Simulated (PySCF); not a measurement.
A series of substituents X on one scaffold: allenyl-X. Gas-phase values, no solvent. One relaxed conformer stands for each flexible species; it need not be the lowest. Strings in code marks are SMILES.

The numbers are results of ωB97X-D3(BJ)/def2-TZVP // PBE0-D3(BJ)/def2-TZVP (PySCF), not measurements. Delta-SCF ions had no search for a lower state. Excitations are Tamm–Dancoff values on a coarser integration grid. The basis has no diffuse functions, so Rydberg states are missing or too high.

| species | S1–T1 gap (TDA) (eV) | HOMO–LUMO gap (eV) | vertical ionisation energy (Delta-SCF) (eV) | HOMO (eV) |
|---|---|---|---|---|
| X = formyl | 0.53 | 10.58 | [?] | -10.03 |
| X = ethynyl | [?] | 10.66 | 9.19 | -9.31 |
| X = boryl (`C(=C=C)B`) | 0.62 | 10.47 | [?] | [?] |
| X = hydroxymethyl (`C=C=CCO`) | 1.31 | 12.19 | 9.84 | -9.95 |

Problem. What belongs in the gaps?

Solution. 
- X = formyl, vertical ionisation energy (Delta-SCF) (eV): 9.87
- X = ethynyl, S1–T1 gap (TDA) (eV): 1.81
- X = boryl (`C(=C=C)B`), vertical ionisation energy (Delta-SCF) (eV): 10.18
- X = boryl (`C(=C=C)B`), HOMO (eV): -10.27
